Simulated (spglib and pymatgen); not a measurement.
**NaTi2O4 structure problem**

The cell below is in an arbitrary setting: basis, origin, orientation and order of atoms are not standard.

```
CELL_PARAMETERS angstrom
     -9.24442     2.94553    10.73850
      9.24442     0.00000     0.00000
     -9.24442     2.94553     0.00000
ATOMIC_POSITIONS crystal
  Na 0.10085 0.51138 0.04698
  Na 0.40825 0.52460 0.23958
  Na 0.60085 0.02460 0.04698
  Na 0.90825 0.01138 0.23958
  O  0.68447 0.34832 0.46336
  O  0.27709 0.15469 0.87074
  O  0.32463 0.84832 0.82320
  O  0.60236 0.05859 0.54547
  O  0.40674 0.55859 0.74109
  O  0.77709 0.38129 0.87074
  O  0.73201 0.65469 0.41582
  O  0.90674 0.97739 0.74109
  O  0.47347 0.78939 0.17436
  O  0.23201 0.88129 0.41582
  O  0.18447 0.18766 0.46336
  O  0.82463 0.68766 0.82320
  O  0.10236 0.47739 0.54547
  O  0.53563 0.28939 0.11220
  O  0.03563 0.24659 0.11220
  O  0.97347 0.74659 0.17436
  Ti 0.85799 0.18559 0.78984
  Ti 0.86584 0.33249 0.28199
  Ti 0.15111 0.68559 0.49672
  Ti 0.35799 0.35039 0.78984
  Ti 0.36584 0.20349 0.28199
  Ti 0.65111 0.85039 0.49672
  Ti 0.64326 0.70349 0.00457
  Ti 0.14326 0.83249 0.00457
```

**Question.** Reduce this cell to its standard setting and name the space group.

**Answer.** Orthorhombic, point group mmm, Pearson symbol oP28; the primitive cell holds 28 atoms. Sites, in one of the equivalent choices of origin:

Space group Pnma (No. 62); a = 9.2444 Å, b = 2.9455 Å, c = 10.7385 Å, α = β = γ = 90.00°

```tsv
atom	site	symmetry	x	y	z
Na	4c	.m.	0.2434	0.2500	0.6537
Ti	4c	.m.	0.0645	0.2500	0.8887
Ti	4c	.m.	0.0824	0.2500	0.3966
O	4c	.m.	0.0803	0.2500	0.0701
O	4c	.m.	0.0214	0.7500	0.2811
O	4c	.m.	0.3867	0.2500	0.0225
O	4c	.m.	0.2906	0.2500	0.3478
```

The structure is the DFT-relaxed one (GGA, GGA+U or r2SCAN) of Materials Project entry mp-29356. (spglib and pymatgen; tolerance 0.01 Å.)
